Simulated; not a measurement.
A run for the program: R-PBE0/def2-TZVPP on CH2BNO2 (SMILES O=C=NBO), a point of a torsion scan.

Input for the program:
```yaml
crystal:
  periodic: [false, false, false]
  atoms:
    - {symbol: O, position_ang: [2.78985302, 0.24312075, -0.77329935]}
    - {symbol: C, position_ang: [1.74324978, -0.04170180, -0.37377259]}
    - {symbol: N, position_ang: [0.70967494, -0.43183275, 0.06589396]}
    - {symbol: B, position_ang: [-0.67538217, -0.39049011, 0.39462421]}
    - {symbol: O, position_ang: [-1.40723537, 0.68181744, 0.10682623]}
    - {symbol: H, position_ang: [-1.14144726, -1.39504547, 0.79229503]}
    - {symbol: H, position_ang: [-1.61964610, 1.48155190, 0.56363271]}
basis:
  gaussian:
    orbitals: def2-TZVPP
hamiltonian:
  xc: {name: PBE0}
scf: {lower_state_search: off}
```

It printed:

```
WARN dft: RAYON_NUM_THREADS=1 ignored (pool sized by the plan → 1); use --threads N
Functional definition: PBE0
these checks for a lower state are left out or cut short: stability, starts, cluster_reference, orbital_swaps, neighbouring_geometries, increment
integrals: 0.07 GiB planned
924 factors; their error is unknown
mean field: 0.72 GiB planned
mean field evaluation 1: about -7318.4787 eV, gradient 7.0e1 eV
mean field evaluation 2: about -7310.3904 eV, gradient 9.6e1 eV
mean field evaluation 4: about -7326.3207 eV, gradient 6.9e0 eV
mean field evaluation 8: about -7326.4016 eV, gradient 1.4e-1 eV
mean field evaluation 16: about -7326.4270 eV, gradient 2.3e-5 eV
mean field -7326.42700289 eV, -269.2412263255 hartree, gradient 6.7e-6 eV, S^2 0.000000; 0 other end points of the search recorded, 0 dependent functions left out
reference -7326.42703114 eV, -269.2412273638 hartree; 18, 18 occupied and 165, 165 virtual orbitals, 924 factors
Total energy: -7326.42703114 eV, -269.2412273638 hartree
Checks for a lower state left out: stability, starts, cluster_reference, orbital_swaps, neighbouring_geometries, increment
```

The calculation finished and met its thresholds.

Cost: around 2.5 core-seconds (rough).
